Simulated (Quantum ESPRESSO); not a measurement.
**Band energies of K2HgO2**

```
CELL_PARAMETERS angstrom
     -1.95278     1.95278     7.00093
      1.95278    -1.95278     7.00093
      1.95278     1.95278    -7.00093
ATOMIC_POSITIONS crystal
  O  0.85807 0.85807 0.00000
  O  0.14193 0.14193 0.00000
  K  0.66945 0.66945 0.00000
  K  0.33055 0.33055 0.00000
  Hg 0.00000 0.00000 0.00000
```

PBEsol (pw.x of Quantum ESPRESSO, ONCV potentials, no spin-orbit coupling); path ΓXYSΓZS1NPY1Z,XP; energies in eV from the valence-band maximum.

| k (1/Å) | point | band 21 | band 22 | band 23 | band 24 | band 25 | band 26 | band 27 | band 28 |
|---|---|---|---|---|---|---|---|---|---|
| 0.00 | Γ | -2.03 | -0.82 | -0.82 | 0.00 | 0.00 | 2.14 | 5.75 | 5.98 |
| 0.38 |  | -2.00 | -1.23 | -0.96 | -0.31 | -0.10 | 2.40 | 5.70 | 5.97 |
| 0.95 |  | -1.91 | -1.32 | -1.31 | -0.30 | -0.25 | 3.02 | 3.70 | 4.82 |
| 1.14 | X | -1.90 | -1.35 | -1.29 | -0.26 | -0.24 | 3.21 | 3.55 | 4.60 |
| 1.14 | Y | -1.91 | -1.34 | -1.29 | -0.28 | -0.24 | 3.25 | 3.50 | 4.64 |
| 1.38 |  | -1.93 | -1.47 | -1.16 | -0.41 | -0.25 | 2.91 | 3.65 | 5.21 |
| 1.88 | S | -1.98 | -1.83 | -1.05 | -0.69 | -0.28 | 2.23 | 3.80 | 6.77 |
| 2.10 |  | -1.98 | -1.81 | -1.05 | -0.64 | -0.26 | 2.24 | 3.85 | 6.74 |
| 2.75 | Γ | -2.03 | -0.82 | -0.82 | 0.00 | 0.00 | 2.14 | 5.75 | 5.98 |
| 3.20 | Z | -2.02 | -0.77 | -0.77 | -0.02 | -0.02 | 3.11 | 4.30 | 5.72 |
| 3.38 |  | -2.02 | -0.89 | -0.81 | -0.13 | -0.05 | 3.11 | 4.56 | 5.79 |
| 3.94 | S1 | -1.98 | -1.83 | -1.05 | -0.69 | -0.28 | 2.23 | 3.80 | 6.77 |
| 3.94 | N | -2.09 | -1.76 | -1.06 | -0.71 | -0.29 | 2.18 | 3.76 | 6.82 |
| 4.26 |  | -2.00 | -1.63 | -1.09 | -0.55 | -0.27 | 2.50 | 3.72 | 6.20 |
| 4.74 | P | -1.91 | -1.32 | -1.32 | -0.25 | -0.25 | 3.37 | 3.37 | 4.66 |
| 4.74 | Y1 | -1.91 | -1.34 | -1.29 | -0.28 | -0.24 | 3.25 | 3.50 | 4.64 |
| 4.97 |  | -1.93 | -1.34 | -1.20 | -0.42 | -0.22 | 3.19 | 3.65 | 4.90 |
| 5.32 |  | -1.99 | -1.22 | -0.98 | -0.45 | -0.13 | 3.09 | 5.00 | 5.60 |
| 5.67 |  | -2.02 | -0.82 | -0.79 | -0.07 | -0.03 | 3.11 | 4.40 | 5.78 |
| 5.79 | Z | -2.02 | -0.77 | -0.77 | -0.02 | -0.02 | 3.11 | 4.30 | 5.72 |
| 5.79 | X | -1.90 | -1.35 | -1.29 | -0.26 | -0.24 | 3.21 | 3.55 | 4.60 |
| 6.01 | P | -1.91 | -1.32 | -1.32 | -0.25 | -0.25 | 3.37 | 3.37 | 4.66 |

The PBEsol gap is direct, 2.14 eV at Γ. Another valence extremum on the path lies within 0.02 eV, too close to call.

Without spin-orbit coupling, band edges of such heavy elements can be off by tenths of an eV.

Geometry of the Materials Project entry, not relaxed at this level.
